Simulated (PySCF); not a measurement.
Mg(Br)(SH) (BrHMgS), SMILES [Mg]([Br])[SH]. Atoms are numbered in the order given.

```xyz
4

Mg     0.0154     0.6689     0.0000
Br    -0.0034    -1.6663     0.0000
S      0.0751     2.9527     0.0000
H     -1.2676     3.0524     0.0000
```

Geometry optimised at B3LYP-D3(BJ)/def2-TZVP. Other conformers were not sampled.

The numbers are results of TDA-ωB97X/def2-SVPD run with PySCF, not measurements.

Vertical excitations.  State labels are in the subgroup Cs.

| state | symmetry | energy (eV) | λ (nm) | f | main pairs |
|---|---|---|---|---|---|
| S1 | A" | 4.94 | 251 | 0.045 | HOMO→LUMO 94 % |
| S2 | A" | 5.90 | 210 | 0.001 | HOMO→LUMO+1 76 %, HOMO→LUMO+4 14 % |
| S3 | A' | 5.97 | 208 | 0.053 | HOMO−1→LUMO 91 % |
| S4 | A" | 5.98 | 207 | 0.069 | HOMO−2→LUMO 92 % |
| S5 | A' | 6.18 | 201 | 0.117 | HOMO−3→LUMO 64 %, HOMO→LUMO+2 26 % |
| S6 | A" | 6.67 | 186 | 0.002 | HOMO→LUMO+3 28 %, HOMO→LUMO+7 26 %, HOMO→LUMO+6 23 %, HOMO→LUMO+1 10 % |
| S7 | A' | 6.85 | 181 | 0.259 | HOMO→LUMO+2 39 %, HOMO−3→LUMO 16 %, HOMO−3→LUMO+1 14 %, HOMO−1→LUMO+1 7 % |
| S8 | A" | 7.05 | 176 | 0.000 | HOMO−2→LUMO+1 85 % |
| S9 | A' | 7.12 | 174 | 0.008 | HOMO−3→LUMO+1 36 %, HOMO−1→LUMO+1 31 %, HOMO−4→LUMO 8 %, HOMO−2→LUMO+2 7 % |
| S10 | A' | 7.19 | 172 | 0.195 | HOMO−3→LUMO+1 27 %, HOMO−1→LUMO+1 25 %, HOMO−2→LUMO+2 15 %, HOMO→LUMO+2 11 % |
| T1 | A" | 4.75 | 261 | 0 | HOMO→LUMO 91 % |
| T2 | A' | 5.65 | 219 | 0 | HOMO−3→LUMO 81 % |
| T3 | A" | 5.76 | 215 | 0 | HOMO→LUMO+1 47 %, HOMO→LUMO+4 15 %, HOMO→LUMO+3 10 %, HOMO−2→LUMO 10 % |
| T4 | A' | 5.83 | 213 | 0 | HOMO−1→LUMO 81 % |
Triplets are in the Tamm–Dancoff approximation.
